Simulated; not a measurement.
Unnamed-code run on RhAu (P1, 4 atoms in the cell): self-consistent single point.

Level of theory: PBE (plane waves, PAW; the unnamed code).

```xyz
4
Lattice="4.3808 0.0000 0.0000 0.0000 2.9000 0.0000 0.0000 0.0000 4.4727" Properties=species:S:1:pos:R:3 pbc="T T T"
Rh     3.3077     1.4294     1.4347
Rh     1.0815     1.5364     2.9771
Au     3.2899     0.0089     3.6545
Au     1.0827    -0.0747     0.8792
```

Reference input (self-consistent single point, DFT, PBE, plane waves, default PAW files): basis.ecutwfc = 420 eV; kpoints.mp_grid.grid = 5 8 5; kpoints.mp_grid.shift = 0.5 0.5 0.5; hamiltonian.xc = pbe; hamiltonian.pseudopotentials = {kind: paw}, with the files named one by one; scf.occupations.method = cold; scf.occupations.width = 0.1 eV. This run's input differs from it in these lines:

Input for the unnamed code:
```diff
@@ -12,3 +12,3 @@
 basis:
-  ecutwfc: 420.0 eV
+  ecutwfc: 485.0 eV
 kpoints:
```

Output (repeated stretches shortened):

```
SCF iter   1: F=—  HF=-39102.532423 eV  |F-HF|=—  |Δ(HF+E_count)|=         —  Δρ=8.44e-3  dr2=1.10e-2  ethr=1.77e-3  ⟨swp⟩=5.5  Hψ=14293  notcnv=0  defer=85
all-band conjugate gradients solve this SCF's bands
preconditioner: auto → Kerker (q_TF=auto, 2.838 Å⁻¹)
SCF iter   2: F=—  HF=-39102.536674 eV  |F-HF|=—  |Δ(HF+E_count)|=   4.25e-3  S|Δr|=    0.00e0  Δρ=4.39e-3  dr2=3.26e-3  ethr=1.53e-5  ⟨swp⟩=2.0  Hψ=7048  notcnv=0  defer=90
SCF iter   3: F=—  HF=-39102.537266 eV  |F-HF|=—  |Δ(HF+E_count)|=   5.92e-4  S|Δr|=    0.00e0  Δρ=4.84e-4  dr2=9.83e-5  ethr=4.52e-6  ⟨swp⟩=2.4  Hψ=6114  notcnv=0  defer=90
SCF iter   4: F=—  HF=-39102.537302 eV  |F-HF|=—  |Δ(HF+E_count)|=   3.62e-5  S|Δr|=    0.00e0  Δρ=1.28e-4  dr2=1.42e-5  ethr=1.37e-7  ⟨swp⟩=2.3  Hψ=6587  notcnv=0  defer=90
SCF iter   5: F=—  HF=-39102.537301 eV  |F-HF|=—  |Δ(HF+E_count)|=   1.06e-6  S|Δr|=    0.00e0  Δρ=4.08e-5  dr2=1.48e-6  ethr=1.98e-8  ⟨swp⟩=2.2  Hψ=6220  notcnv=0  defer=90
SCF iter   6: F=-39102.537301 eV  HF=-39102.537301 eV  |F-HF|=1.42e-8  |Δ(HF+E_count)|=   2.48e-7  S|Δr|=    0.00e0  Δρ=1.24e-5  dr2=5.59e-8  ethr=1.39e-10  ⟨swp⟩=7.5  Hψ=20231  notcnv=0
SCF 1 converged in 6 iterations: F = -39102.537301 eV  dr2 = 5.59e-8
Stability not checked (fill_not_monotonic)
Free energy (F): -39102.537301 eV
Internal energy: -39102.528610 eV  (E = F + TS)
E sigma→0 (E₀):  -39102.534404 eV
Entropy (-TS):   -0.008691 eV (-2.173 meV/atom)
Fermi energy:    23.558950 eV
--- Forces (eV/Å), atoms counted from 1 ---
  atom   1  Rh    -0.59771734    -0.13004093     0.18170182
  atom   2  Rh     0.36955313    -1.16942674     1.79405226
  atom   3  Au    -0.33856758     0.13853837    -0.13437615
  atom   4  Au     0.56673101     1.16091505    -1.84130425
--- Stress (GPa, compression-positive) ---
       33.691415       0.076201      -0.166646
        0.076199      28.485301      -2.586115
       -0.166648      -2.586107      40.200032
  P = ⅓ Tr σ = 34.1256 GPa (341.256 kbar)
  The stress holds the Pulay correction. Without it, at fixed plane waves, as pw.x and ABINIT print it: P = 34.0737 GPa
```

The run converged in 6 iterations. Against the reference run the free energy drops by 1.7 meV/atom, the pressure moves little (34.16 to 34.13 GPa) and the largest force hardly changes (2.250 to 2.249 eV/Å).

The starting cell was generated: these elements placed on a structure prototype, without a prior relaxation; it need not be a known phase or ordering of this composition. Its atoms were displaced at random. Spin polarisation is off. Forces in this geometry exceed 1 eV/Å. The unnamed code's pressure includes its estimate of the finite-basis (Pulay) stress.
